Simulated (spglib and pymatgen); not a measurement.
# Cs$_{2}$NdAgBr$_{6}$ in Fm-3m

Space group Fm-3m (No. 225); a = 11.5529 Å, b = 11.5529 Å, c = 11.5529 Å, α = 90.00°, β = 90.00°, γ = 90.00°

```tsv
atom	site	symmetry	x	y	z
Cs	8c	-43m	0.2500	0.2500	0.2500
Nd	4b	m-3m	0.5000	0.5000	0.5000
Ag	4a	m-3m	0.0000	0.0000	0.0000
Br	24e	4m.m	0.0000	0.0000	0.2499
```

Q: Expand the sites to the full conventional cell.

A: 40 atoms, in fractional coordinates:

```
atom       x       y       z
----  ------  ------  ------
Cs    0.2500  0.2500  0.2500
Cs    0.2500  0.2500  0.7500
Cs    0.2500  0.7500  0.2500
Cs    0.2500  0.7500  0.7500
Cs    0.7500  0.2500  0.2500
Cs    0.7500  0.2500  0.7500
Cs    0.7500  0.7500  0.2500
Cs    0.7500  0.7500  0.7500
Nd    0.0000  0.0000  0.5000
Nd    0.0000  0.5000  0.0000
Nd    0.5000  0.0000  0.0000
Nd    0.5000  0.5000  0.5000
Ag    0.0000  0.0000  0.0000
Ag    0.0000  0.5000  0.5000
Ag    0.5000  0.0000  0.5000
Ag    0.5000  0.5000  0.0000
Br    0.0000  0.0000  0.2500
Br    0.0000  0.0000  0.7500
Br    0.0000  0.2500  0.0000
Br    0.0000  0.2500  0.5000
Br    0.0000  0.5000  0.2500
Br    0.0000  0.5000  0.7500
Br    0.0000  0.7500  0.0000
Br    0.0000  0.7500  0.5000
Br    0.2500  0.0000  0.0000
Br    0.2500  0.0000  0.5000
Br    0.2500  0.5000  0.0000
Br    0.2500  0.5000  0.5000
Br    0.5000  0.0000  0.2500
Br    0.5000  0.0000  0.7500
Br    0.5000  0.2500  0.0000
Br    0.5000  0.2500  0.5000
Br    0.5000  0.5000  0.2500
Br    0.5000  0.5000  0.7500
Br    0.5000  0.7500  0.0000
Br    0.5000  0.7500  0.5000
Br    0.7500  0.0000  0.0000
Br    0.7500  0.0000  0.5000
Br    0.7500  0.5000  0.0000
Br    0.7500  0.5000  0.5000
```

Structure: Materials Project mp-1112944, relaxed with DFT. Analysis: spglib and pymatgen, 0.01 Å.
